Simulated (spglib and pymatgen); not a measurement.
Simulated powder pattern, Cu Kα, λ = 1.54184 Å (kinematic, ideal powder, no thermal factors, no anomalous dispersion; the 14 strongest lines at most, above 1 %, up to 2θ = 90°):

```json
[
 {"2θ (°)": "20.16", "I/Imax (%)": "46"},
 {"2θ (°)": "20.54", "I/Imax (%)": "100"},
 {"2θ (°)": "21.47", "I/Imax (%)": "82"},
 {"2θ (°)": "22.87", "I/Imax (%)": "28"},
 {"2θ (°)": "23.21", "I/Imax (%)": "54"},
 {"2θ (°)": "29.89", "I/Imax (%)": "21"},
 {"2θ (°)": "35.53", "I/Imax (%)": "38"},
 {"2θ (°)": "38.72", "I/Imax (%)": "27"},
 {"2θ (°)": "42.48", "I/Imax (%)": "7.9"},
 {"2θ (°)": "43.26", "I/Imax (%)": "9.6"},
 {"2θ (°)": "53.88", "I/Imax (%)": "12"},
 {"2θ (°)": "59.82", "I/Imax (%)": "12"},
 {"2θ (°)": "66.07", "I/Imax (%)": "7.5"},
 {"2θ (°)": "71.83", "I/Imax (%)": "8.6"}
]
```

Problem. Which structure gives this pattern?
A) SiO2, Ama2 (No. 40), a = 8.2771 Å, b = 8.8087 Å, c = 4.9620 Å, α = β = γ = 90.00°
B) SiO2, I4/mmm (No. 139), a = b = 8.9441 Å, c = 5.2235 Å, α = β = γ = 90.00°
C) SiO2, Fddd, origin choice 1 (No. 70), a = 4.7192 Å, b = 9.4325 Å, c = 14.7256 Å, α = β = γ = 90.00°
D) SiO2, Ima2 (No. 46), a = 9.8787 Å, b = 8.5164 Å, c = 5.1014 Å, α = β = γ = 90.00°

Solution. A, SiO2, Ama2 (No. 40), a = 8.2771 Å, b = 8.8087 Å, c = 4.9620 Å, α = β = γ = 90.00°

Other candidates: SiO2, DFT-relaxed, Materials Project mp-1179454; SiO2, DFT-relaxed, Materials Project mp-555251; SiO2, DFT-relaxed, Materials Project mp-555483.

The structure is the DFT-relaxed one (GGA, GGA+U or r2SCAN) of Materials Project entry mp-554573. Worked out with spglib and pymatgen to 0.01 Å.
